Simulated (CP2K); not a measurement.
Worked example: self-consistent single point of AuBr (P1, 2 atoms in the cell) in CP2K.

Computed with PBE, GPW, DZVP-MOLOPT-SR-GTH basis, GTH-PBE potentials (GTH_POTENTIALS) in CP2K.

```
AuBr
1.0
    4.06377     0.00000     0.00000
    2.15704     3.44404     0.00000
    2.15704     1.19421     3.23037
Au Br
1 1
Direct
  0.78230   0.75706   0.75757
  0.21770   0.24294   0.24244
```

Reference input (self-consistent single point, DFT PBE, GPW, DZVP-MOLOPT-SR-GTH basis, GTH-PBE potentials (GTH_POTENTIALS)): CUTOFF = 500 Ry; REL_CUTOFF = 50 Ry; SMEAR/METHOD = GAUSSIAN; SIGMA = 0.272 eV; KPOINTS/SCHEME = MONKHORST-PACK 7 7 7; XC_FUNCTIONAL = PBE; Au/BASIS_SET = DZVP-MOLOPT-SR-GTH; Au/POTENTIAL = GTH-PBE-q11; Br/BASIS_SET = DZVP-MOLOPT-SR-GTH; Br/POTENTIAL = GTH-PBE-q7; METHOD = GPW; EPS_DEFAULT = 1e-11. This run's input differs from it in these lines:

```diff
@@ -45,2 +45,6 @@
       &END XC_FUNCTIONAL
+      &XC_GRID
+        XC_SMOOTH_RHO NN50
+        XC_DERIV NN50_SMOOTH
+      &END XC_GRID
     &END XC
```

The program printed (abridged):

```
 SCF WAVEFUNCTION OPTIMIZATION

  Step     Update method      Time    Convergence         Total energy    Change
     1 NoMix/Diag. 0.20E+00      -     0.37835525       -46.7637743971 -4.68E+01
     2 Broy./Diag. 0.20E+00      -     0.02525075       -47.0541769713 -2.90E-01
     3 Broy./Diag. 0.20E+00      -     0.05606325       -46.8277696817  2.26E-01
     4 Broy./Diag. 0.20E+00      -     0.00560149       -46.6390962998  1.89E-01
     5 Broy./Diag. 0.20E+00      -     0.00339528       -46.6307534942  8.34E-03
     6 Broy./Diag. 0.20E+00      -     0.00084351       -46.6415792385 -1.08E-02
   [... 4 lines left out ...]
    11 Broy./Diag. 0.20E+00      -     0.00001251       -46.6385548454 -3.82E-05
    12 Broy./Diag. 0.20E+00      -     0.00000310       -46.6385196579  3.52E-05
    13 Broy./Diag. 0.20E+00      -     0.00000127       -46.6385089839  1.07E-05
    14 Broy./Diag. 0.20E+00      -     0.00000022       -46.6385073571  1.63E-06
  *** SCF run converged in    14 steps ***

  Overlap energy of the core charge distribution:               0.00000000625541
  Self energy of the core charge distribution:                -85.49862824577102
  Core Hamiltonian energy:                                     24.93002683771771
  Hartree energy:                                              21.82038673555336
  Exchange-correlation energy:                                 -7.88951630083291
  Smearing free energy correction:                             -0.00077639068376
  Fermi energy:                                                 0.21935992071030

  Total energy:                                               -46.63850735707293
  Total energy (extrapolated to sigma->0):                    -46.63811916173105

   [... lines left out ...]

 STRESS| Analytical stress tensor [bar]
 STRESS|                        x                   y                   z
 STRESS|      x        7.65870014918E+04  -1.06590805760E+04  -6.85667193134E+03
 STRESS|      y       -1.06590805760E+04   8.65602349531E+04  -2.21270831904E+04
 STRESS|      z       -6.85667193134E+03  -2.21270831904E+04   1.02764113473E+05
 STRESS| 1/3 Trace                                             8.86371166393E+04
```

The run converged in 14 iterations. Against the reference run the free energy rises by 70.8 meV/atom, the pressure goes from 9.20 to 8.86 GPa and the largest force moves little (0.938 to 0.936 eV/Å).

The starting cell was generated: these elements placed on a structure prototype, without a prior relaxation; it need not be a known phase or ordering of this composition. Its atoms were displaced at random from the sites of space group no. 160. Values carry the incompleteness of an atom-centred basis. The run gives no clean gap (levels at the Fermi energy touch, overlap or are partly filled at this smearing), which alone does not show that the compound is a metal.

Cost on one core of a shared machine: roughly 60 s.
